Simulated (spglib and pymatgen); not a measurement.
## Cs3H(SeO4)2: one structure

```
CELL_PARAMETERS angstrom
      8.22704    -3.25569     0.00000
      8.22704     3.25569     0.00000
     -2.38362     0.00000    10.96188
ATOMIC_POSITIONS crystal
  Cs 0.46720 0.91240 0.15220
  Cs 0.91240 0.46720 0.65220
  Cs 0.53120 0.08600 0.84740
  Cs 0.08600 0.53120 0.34740
  Cs 0.25910 0.74630 0.74930
  Cs 0.74630 0.25910 0.24930
  H  0.96730 0.03110 0.50720
  H  0.03110 0.96730 0.00720
  Se 0.90010 0.32770 0.96350
  Se 0.32770 0.90010 0.46350
  Se 0.09950 0.66750 0.03520
  Se 0.66750 0.09950 0.53520
  O  0.92270 0.38510 0.11350
  O  0.38510 0.92270 0.61350
  O  0.07530 0.62030 0.88510
  O  0.62030 0.07530 0.38510
  O  0.13830 0.17510 0.90150
  O  0.17510 0.13830 0.40150
  O  0.86190 0.83170 0.09810
  O  0.83170 0.86190 0.59810
  O  0.85140 0.16920 0.94660
  O  0.16920 0.85140 0.44660
  O  0.16480 0.81820 0.05360
  O  0.81820 0.16480 0.55360
  O  0.69020 0.56000 0.89400
  O  0.56000 0.69020 0.39400
  O  0.31260 0.44200 0.10670
  O  0.44200 0.31260 0.60670
```

**Question.** Convert this structure to an XYZ file.

**Answer.** 
```xyz
28
Lattice="8.2270 -3.2557 0.0000 8.2270 3.2557 0.0000 -2.3836 0.0000 10.9619" Properties=species:S:1:pos:R:3 pbc="T T T"
Cs    10.9872     1.4494     1.6684
Cs     9.7954    -1.4494     7.1493
Cs     3.0578    -1.4494     9.2891
Cs     4.2497     1.4494     3.8082
Cs     6.4854     1.5862     8.2137
Cs     7.6772    -1.5862     2.7328
H      7.0049    -3.0480     5.5599
H      8.1967     3.0480     0.0789
Se     7.8045    -1.8636    10.5618
Se     8.9964     1.8636     5.0808
Se     6.2262     1.8492     0.3859
Se     5.0344    -1.8492     5.8668
O     10.4888    -1.7503     1.2442
O      9.2970     1.7503     6.7251
O      3.6130     1.7744     9.7024
O      4.8048    -1.7744     4.2214
O      0.4295     0.1198     9.8821
O      1.6213    -0.1198     4.4012
O     13.6995    -0.0983     1.0754
O     12.5077     0.0983     6.5563
O      6.1402    -2.2210    10.3765
O      7.3320     2.2210     4.8956
O      7.9594     2.1273     0.5876
O      6.7676    -2.1273     6.0685
O      8.1545    -0.4239     9.7999
O      9.3463     0.4239     4.3190
O      5.9538     0.4213     1.1696
O      4.7620    -0.4213     6.6506
```

The structure is the DFT-relaxed one (GGA, GGA+U or r2SCAN) of Materials Project entry mp-1226195. Worked out with spglib and pymatgen to 0.01 Å.
